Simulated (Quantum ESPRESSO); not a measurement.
## Quadrupole interaction in Cs$_{2}$LiYF$_{6}$

```
Cs2LiYF6
1.0
    0.00000     4.48083     4.48083
    4.48083     0.00000     4.48083
    4.48083     4.48083     0.00000
Cs Li Y F
2 1 1 6
Cartesian
  2.24042   2.24042   2.24042
  6.72124   6.72125   6.72125
  4.48083   4.48083   4.48083
  0.00000   0.00000   0.00000
  4.48083   4.48083   2.21102
  4.48083   4.48083   6.75064
  2.21102   4.48083   4.48083
  6.75064   4.48083   4.48083
  4.48083   2.21102   4.48083
  4.48083   6.75064   4.48083
```
The cell comes from the Materials Project (a computed structure). It is Cs2LiYF6 in Fm-3m; whether this form has been observed was not checked. Stability against distortions was not tested. Forces on the atoms reach 0.13 eV/Å at this level. The run has no spin polarisation.

Principal values are ordered |Vxx| ≤ |Vyy| ≤ |Vzz|, η = (Vxx − Vyy)/Vzz, and C_Q = eQVzz/h is given by its size. Cores are frozen. Against all-electron runs on small test molecules, this scheme's |Vzz| missed by −6 to +4 % (−29 % in KF) on F. The structure is static (0 K, no zero-point motion).

Quadrupole moments taken as inputs (sizes, barn, from the tables of PySCF and pymatgen): ¹³³Cs 0.00343, ⁷Li 0.0401.

**Question.** What do the calculations give at each independent site (field gradients by a PBE PAW density (pw.x of a modified build of Quantum ESPRESSO, JTH datasets) with the all-electron reconstruction of Petrilli and co-workers, 22.5 Ha, k-mesh 5×5×5 through Γ)?

**Answer.** 
```tsv
site	site symmetry	Vzz (a.u.)	η_Q	∣C_Q∣ (MHz)
Cs (atoms 1, 2)	-43m	0	–	0 (¹³³Cs)
Li (atom 3)	m-3m	0	–	0 (⁷Li)
Y (atom 4)	m-3m	0	–	–
F (atoms 5, 6, 7, 8, 9, 10)	4mm	0.259	0.00	–
```
